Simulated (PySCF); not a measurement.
Gas-phase reaction: 3 GeH3Cl + 2 GeH3F = GeF2 + 3 HCl + 4 GeH3

Method: PySCF energies plus ideal-gas RRHO corrections (1 bar). † marks an energy on the PBE0/def2-TZVP geometry and frequencies; other levels use their own. MP2 freezes the core. 6-31G* has spherical d functions here. Open shells (unrestricted): GeH3 (multiplicity 2); the rest are closed-shell singlets. B3LYP is the form with VWN-RPA correlation. Ge: all electrons, no relativistic terms. GeH3: computed as isolated molecules; such fragments, hydroxides, amides, oligomers or adducts are transient or little studied in the gas. MP2 isn't extrapolated to the basis-set limit.

```csv
level,"ΔH°(298 K), kJ"
B3LYP/def2-TZVP†,___
HF/6-31G*,___
HF/def2-TZVP†,___
MP2/def2-SVP†,___
PBE/def2-SVP,709
PBE0/def2-QZVP†,712
PBE0/def2-TZVP,725
r2SCAN/def2-TZVP†,721
```

Task: Fill in the missing entries.

Result: 
- B3LYP/def2-TZVP†, ΔH°(298 K), kJ: 687
- HF/6-31G*, ΔH°(298 K), kJ: 645
- HF/def2-TZVP†, ΔH°(298 K), kJ: 634
- MP2/def2-SVP†, ΔH°(298 K), kJ: 730
